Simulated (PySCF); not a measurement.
C3H8ClGe (SMILES [CH2][Ge]([CH3])([CH3])[Cl]), doublet, at a GFN2-xTB geometry. Base run: PBE0/6-31G run with PySCF.

Geometry (Å):
```xyz
13

C     -0.6831     1.7718    -0.7788
Ge    -0.0739     0.0282    -0.2581
C      1.5748    -0.5378    -1.2375
C     -1.4854    -1.3735    -0.4565
Cl     0.4264     0.1295     1.8060
H     -0.7204     2.5978    -0.0919
H     -1.0075     1.9857    -1.7808
H      2.3813     0.1662    -1.0582
H      1.8877    -1.5191    -0.8939
H      1.3831    -0.5843    -2.3043
H     -1.0966    -2.3350    -0.1352
H     -2.3502    -1.1280     0.1519
H     -1.7984    -1.4504    -1.4925
```
Charge 0, spin multiplicity 2.
Orbitals are unrestricted.
All else is at PySCF's defaults.

Each row names what was changed in the base input (with any setting that the change needs).

```json
[
 {"change": "base", "basis functions": "83", "E (Eh)": "-2655.36834", "HOMO (eV)": "-6.89", "dipole (D)": "3.32"},
 {"change": "basis = jorge-DZP-DKH; relativity = spin-free X2C; nucleus = Gaussian (with mol.nucmod = 'G')", "basis functions": "152", "E (Eh)": "-2678.92777", "HOMO (eV)": "-6.98", "dipole (D)": "2.67"},
 {"change": "basis = ANO-RCC-VDZP; relativity = none", "basis functions": "127", "E (Eh)": "-2642.25687", "HOMO (eV)": "-6.97", "dipole (D)": "2.63"},
 {"change": "basis = jorge-DZP-DKH; relativity = spin-free X2C", "basis functions": "152", "E (Eh)": "-2678.94014", "HOMO (eV)": "-6.98", "dipole (D)": "2.67"},
 {"change": "basis = ANO-RCC-VDZP; relativity = spin-free X2C", "basis functions": "127", "E (Eh)": "-2679.09662", "HOMO (eV)": "-6.95", "dipole (D)": "2.69"},
 {"change": "basis = jorge-DZP-DKH; relativity = none", "basis functions": "152", "E (Eh)": "-2650.45688", "HOMO (eV)": "-7.00", "dipole (D)": "2.63"},
 {"change": "basis = cc-pVDZ-DK; relativity = none", "basis functions": "127", "E (Eh)": "-2643.56092", "HOMO (eV)": "-6.83", "dipole (D)": "2.49"},
 {"change": "basis = cc-pVDZ-DK; relativity = spin-free X2C; nucleus = Gaussian (with mol.nucmod = 'G')", "basis functions": "127", "E (Eh)": "-2678.94401", "HOMO (eV)": "-6.81", "dipole (D)": "2.53"},
 {"change": "basis = ANO-RCC-VDZP; relativity = spin-free X2C; nucleus = Gaussian (with mol.nucmod = 'G')", "basis functions": "127", "E (Eh)": "-2679.08277", "HOMO (eV)": "-6.95", "dipole (D)": "2.69"},
 {"change": "basis = cc-pVDZ-DK; relativity = spin-free X2C", "basis functions": "127", "E (Eh)": "-2678.95610", "HOMO (eV)": "-6.81", "dipole (D)": "2.53"}
]
```

Absolute energies of different levels of theory aren't comparable as measures of quality.

Open shells are given as the SCF converged; they aren't shown to be the lowest states, and a large step between rows can be another state.

Basis sets contracted for a relativistic Hamiltonian are a mismatch without it, so the rows without relativity aren't non-relativistic limits. No row has spin-orbit coupling; sets with core potentials leave out the core electrons.
